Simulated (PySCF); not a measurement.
Gas-phase reaction: GeH2 + 2 GeHCl3 = 2 GeCl3 + GeH4

Computed with PySCF and rigid-rotor harmonic-oscillator thermochemistry at 1 bar. † marks an energy on the PBE0/def2-TZVP geometry and frequencies; other levels use their own. MP2 and CCSD(T) freeze the core. 6-31G* has spherical d functions here. Open shells (unrestricted): GeCl3 (multiplicity 2); the rest are closed-shell singlets. B3LYP is the form with VWN-RPA correlation. Ge: all electrons, no relativistic terms. GeH2, GeCl3: computed as isolated molecules; such fragments, hydroxides, amides, oligomers or adducts are transient or little studied in the gas. MP2 isn't extrapolated to the basis-set limit. CCSD(T) isn't extrapolated to the basis-set limit.

| level | ΔH°(298 K), kJ |
|---|---|
| B3LYP/6-31G* | 38 |
| CCSD(T)/def2-SVP† | 77 |
| HF/6-31G* | 37 |
| M06-2X/def2-TZVP† | 56 |
| MP2/def2-TZVPP† | ? |
| PBE/def2-TZVP† | 27 |
| PBE0/def2-QZVP† | ? |
| PBE0/def2-SVP† | 45 |
| LDA/def2-TZVP† | 34 |
| ωB97M-V/def2-TZVP† | ? |
| ωB97X-V/def2-TZVP† | ? |

Q: Complete the blanks.

A: 
- MP2/def2-TZVPP†, ΔH°(298 K), kJ: 72
- PBE0/def2-QZVP†, ΔH°(298 K), kJ: 42
- ωB97M-V/def2-TZVP†, ΔH°(298 K), kJ: 68
- ωB97X-V/def2-TZVP†, ΔH°(298 K), kJ: 72
